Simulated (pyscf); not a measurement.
# Four-centre exchange: `[OH][Si]([OH])([OH])[OH]` + `[NH3]` → `[OH2]` + `[NH2][Si]([OH])([OH])[OH]`

Gas phase, singlet surface, charge 0. Bonds broken: O1–Si2, N10–H11. Bonds formed: O1–H11, Si2–N10. Structures and frequencies: ωB97X-D3(BJ)/def2-SVP in PySCF.

Transition state (Å):

```xyz
13

O     -1.5857     1.9710     0.8073
Si    -0.5118     0.2934     0.0176
O      0.6378    -0.8738    -0.3305
O     -0.7522     0.9206    -1.5072
O     -1.6779    -0.5563     0.8305
H     -1.8430     2.7590     0.3158
H      0.3807    -1.4857    -1.0272
H     -1.4924     1.5320    -1.5542
H     -2.3366     0.0774     1.1470
N      0.5992     1.2531     1.1583
H     -0.3525     1.9601     1.2748
H      0.9058     0.7090     1.9654
H      1.4214     1.6368     0.6922
```

One imaginary mode, 907i cm⁻¹; descent along it reached the two sides named, in the forms told below.

| bond | change | reactant side (Å) | saddle | product side |
|---|---|---|---|---|
| O1–Si2 | breaks | 1.684 | 2.143 | 3.0 |
| N10–H11 | breaks | 1.020 | 1.191 | 1.977 |
| O1–H11 | forms | 2.308 | 1.319 | 0.983 |
| Si2–N10 | forms | 2.051 | 1.859 | 1.749 |

Electronic energies relative to the separated reactants (kcal/mol):

```tsv
level	barrier	reaction energy	reverse barrier
ωB97X-D3(BJ)/def2-TZVP	27.3	+11.6	15.7
PBE/def2-TZVP	23.8	+12.0	11.8
r²SCAN/def2-TZVP	25.8	+12.9	12.9
B3LYP-D3(BJ)/def2-TZVP	28.1	+12.2	15.8
PBE0-D3(BJ)/def2-TZVP	25.1	+11.6	13.5
M06-2X/def2-TZVP	28.0	+12.4	15.6
ωB97M-D3(BJ)/def2-TZVP	27.6	+12.0	15.6
HF/def2-TZVP	48.4	+13.9	34.5
```

With ωB97M-D3(BJ)/def2-TZVP energies and thermal terms (ideal gas, 1 atm, RRHO with modes under 100 cm⁻¹ raised to 100, one conformer, R ln 2 for chiral ones without a mode under 150 cm⁻¹), in kcal/mol:

```json
[
 {"T (K)": "298", "ΔH‡": "26.9", "ΔG‡": "38.1", "ΔH": "+11.6", "ΔG": "+10.9"},
 {"T (K)": "600", "ΔH‡": "27.0", "ΔG‡": "49.6", "ΔH": "+11.9", "ΔG": "+10.0"},
 {"T (K)": "900", "ΔH‡": "27.5", "ΔG‡": "60.7", "ΔH": "+12.1", "ΔG": "+9.0"},
 {"T (K)": "1200", "ΔH‡": "28.3", "ΔG‡": "71.7", "ΔH": "+12.2", "ΔG": "+7.9"}
]
```

On the reactant side the descent ends in an adduct with a N–Si contact, 5.6 kcal/mol under the separated species and 32.9 kcal/mol under the saddle at ωB97X-D3(BJ)/def2-TZVP. On the product side the descent ends in a bound adduct, 10.4 kcal/mol under the separated species and 26.1 kcal/mol under the saddle at ωB97X-D3(BJ)/def2-TZVP. What is counted as formed (N–Si) is already present as a longer contact in the reactant adduct; forming that adduct is a step of its own. This is the saddle that the search found; another between the same sides may lie lower.
